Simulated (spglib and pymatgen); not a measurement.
# YSc(BO₃)₂ structure problem

```yaml
crystal:
  lattice:
    - [2.45526, 1.41755, 5.37302]
    - [-2.45526, 1.41755, 5.37302]
    - [0.00000, -2.83509, 5.37302]
  atoms:
    - { symbol: Y, position: [0.50000, 0.50000, 0.50000] }
    - { symbol: Sc, position: [0.00000, 0.00000, 0.00000] }
    - { symbol: B, position: [0.25501, 0.25501, 0.25501] }
    - { symbol: B, position: [0.74499, 0.74499, 0.74499] }
    - { symbol: O, position: [0.23355, 0.54588, 0.98155] }
    - { symbol: O, position: [0.76645, 0.45412, 0.01845] }
    - { symbol: O, position: [0.98155, 0.23355, 0.54588] }
    - { symbol: O, position: [0.01845, 0.76645, 0.45412] }
    - { symbol: O, position: [0.54588, 0.98155, 0.23355] }
    - { symbol: O, position: [0.45412, 0.01845, 0.76645] }
```

### Question
Compute the reciprocal basis b1, b2, b3 (a_i·b_j = 2π δ_ij).

### Answer
rows in 1/Å:
```
 1.2795   0.7387   0.3898
-1.2795   0.7387   0.3898
 0.0000  -1.4775   0.3898
```

Zone volume 2.211 Å⁻³.

### Question
Reduce the Γ-centred 11×11×11 Monkhorst–Pack mesh by symmetry and time reversal: how many points are left?

### Answer
226 of 1331.

### Question
Which high-symmetry points and path would a band plot use?

### Answer
Several could match; the one computed here: the path of Hinuma et al. (seekpath, lattice type hR1): Γ–T, T–H_2, H_0–L, L–Γ, Γ–S_0, S_2–F, F–Γ.

```json
[
 {"point": "Γ", "k1": "0.0000", "k2": "0.0000", "k3": "0.0000"},
 {"point": "T", "k1": "0.5000", "k2": "0.5000", "k3": "0.5000"},
 {"point": "H_2", "k1": "0.7869", "k2": "0.2131", "k3": "0.5000"},
 {"point": "H_0", "k1": "0.5000", "k2": "-0.2131", "k3": "0.2131"},
 {"point": "L", "k1": "0.5000", "k2": "0.0000", "k3": "0.0000"},
 {"point": "S_0", "k1": "0.3565", "k2": "-0.3565", "k3": "0.0000"},
 {"point": "S_2", "k1": "0.6435", "k2": "0.0000", "k3": "0.3565"},
 {"point": "F", "k1": "0.5000", "k2": "0.0000", "k3": "0.5000"}
]
```

Coordinates from mp-1215941 of the Materials Project (computed, not measured). Worked out with spglib and pymatgen to 0.01 Å.
